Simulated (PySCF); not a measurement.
Gas-phase reaction: BCl₂ + H₂ → BH₂Cl + Cl

Method: PySCF energies plus ideal-gas RRHO corrections (1 bar). † marks an energy on the PBE0/def2-TZVP geometry and frequencies; other levels use their own. MP2 and CCSD(T) freeze the core. 6-31G* has spherical d functions here. Open shells (unrestricted): BCl₂ (multiplicity 2), Cl (multiplicity 2); the rest are closed-shell singlets. Spin-orbit splitting is ignored; it lowers the true energy and changes the entropy of Cl. B3LYP is the form with VWN-RPA correlation. BH₂Cl: computed as isolated molecules; such fragments, hydroxides, amides, oligomers or adducts are transient or little studied in the gas. MP2 isn't extrapolated to the basis-set limit. CCSD(T) isn't extrapolated to the basis-set limit.

```json
[
 {"level": "B3LYP/6-31G*", "ΔH°(298 K), kJ": "54"},
 {"level": "B3LYP/def2-TZVP†", "ΔH°(298 K), kJ": "…"},
 {"level": "CCSD(T)/def2-SVP†", "ΔH°(298 K), kJ": "…"},
 {"level": "HF/def2-TZVP†", "ΔH°(298 K), kJ": "15"},
 {"level": "M06-2X/def2-TZVP†", "ΔH°(298 K), kJ": "79"},
 {"level": "MP2/def2-SVP†", "ΔH°(298 K), kJ": "70"},
 {"level": "MP2/def2-TZVPP†", "ΔH°(298 K), kJ": "…"},
 {"level": "PBE/def2-SVP", "ΔH°(298 K), kJ": "100"},
 {"level": "PBE/def2-TZVP†", "ΔH°(298 K), kJ": "100"},
 {"level": "PBE0/def2-TZVP", "ΔH°(298 K), kJ": "83"},
 {"level": "ωB97M-V/def2-TZVP†", "ΔH°(298 K), kJ": "…"}
]
```

Q: Some entries are withheld; supply them.

A: 
- B3LYP/def2-TZVP†, ΔH°(298 K), kJ: 66
- CCSD(T)/def2-SVP†, ΔH°(298 K), kJ: 56
- MP2/def2-TZVPP†, ΔH°(298 K), kJ: 83
- ωB97M-V/def2-TZVP†, ΔH°(298 K), kJ: 69
